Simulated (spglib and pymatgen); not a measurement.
Data:

```cif
data_Rh4Y12
_chemical_formula_sum 'Y12 Rh4'
_space_group_name_H-M_alt 'P 1'
_space_group_IT_number 1
_cell_length_a 7.15516
_cell_length_b 9.59393
_cell_length_c 6.36000
_cell_angle_alpha 90.000
_cell_angle_beta 90.000
_cell_angle_gamma 90.000
loop_
_space_group_symop_operation_xyz
  'x, y, z'
loop_
_atom_site_label
_atom_site_type_symbol
_atom_site_fract_x
_atom_site_fract_y
_atom_site_fract_z
_atom_site_occupancy
Y1 Y 0.03901 0.25000 0.64020 1
Y2 Y 0.96099 0.75000 0.35980 1
Y3 Y 0.46099 0.75000 0.14020 1
Y4 Y 0.53901 0.25000 0.85980 1
Y5 Y 0.17252 0.06489 0.17511 1
Y6 Y 0.82748 0.93511 0.82489 1
Y7 Y 0.32748 0.93511 0.67511 1
Y8 Y 0.67252 0.06489 0.32489 1
Y9 Y 0.67252 0.43511 0.32489 1
Y10 Y 0.32748 0.56489 0.67511 1
Y11 Y 0.82748 0.56489 0.82489 1
Y12 Y 0.17252 0.43511 0.17511 1
Rh1 Rh 0.38120 0.25000 0.44420 1
Rh2 Rh 0.61880 0.75000 0.55580 1
Rh3 Rh 0.11880 0.75000 0.94420 1
Rh4 Rh 0.88120 0.25000 0.05580 1
```

Problem. Determine the space group and list the independent atoms.

Solution. Orthorhombic, point group mmm, Pearson symbol oP16; the primitive cell holds 16 atoms. Sites, in one of the equivalent choices of origin:

Space group Pnma (No. 62); a = 7.1552 Å, b = 9.5939 Å, c = 6.3600 Å, α = β = γ = 90.00°

```csv
atom,site,symmetry,x,y,z
Y,4c,.m.,0.0390,0.2500,0.6402
Y,8d,1,0.1725,0.0649,0.1751
Rh,4c,.m.,0.3812,0.2500,0.4442
```

Coordinates from mp-1207780 of the Materials Project (computed, not measured). Analysis: spglib and pymatgen, 0.01 Å.
